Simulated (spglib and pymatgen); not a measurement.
Simulated powder pattern, Co Kα, λ = 1.79026 Å (kinematic, ideal powder, no thermal factors, no anomalous dispersion; the 14 strongest lines at most, above 1 %, up to 2θ = 90°):

```
2θ (°)  I/Imax (%)
------  ----------
17.45           31
27.12           52
30.03          100
35.32           25
37.74           47
41.51           76
42.21           18
42.96           36
43.42           20
59.80           16
60.45           18
61.70           23
62.40           23
68.63           20
```

Problem. Pick the candidate that matches the pattern.
A. Zn(PO3)2, C2/c (No. 15), a = 9.7346 Å, b = 8.8614 Å, c = 4.9672 Å, α = γ = 90.00°, β = 108.27°
B. FePO4, P6₄22 (No. 181), a = b = 5.3138 Å, c = 11.7111 Å, α = β = 90.00°, γ = 120.00°
C. Co3(PO4)2, P2₁/c (No. 14), a = 5.9028 Å, b = 4.7339 Å, c = 10.2369 Å, α = γ = 90.00°, β = 91.47°
D. GaPO4, P3₁21 (No. 152), a = b = 4.8963 Å, c = 11.0897 Å, α = β = 90.00°, γ = 120.00°

Solution. C, Co3(PO4)2, P2₁/c (No. 14), a = 5.9028 Å, b = 4.7339 Å, c = 10.2369 Å, α = γ = 90.00°, β = 91.47°

Other candidates: FePO4, DFT-relaxed, Materials Project mp-19752; Zn(PO3)2, DFT-relaxed, Materials Project mp-8230; GaPO4, DFT-relaxed, Materials Project mp-4122.

Coordinates from mp-561817 of the Materials Project (computed, not measured). Worked out with spglib and pymatgen to 0.01 Å.
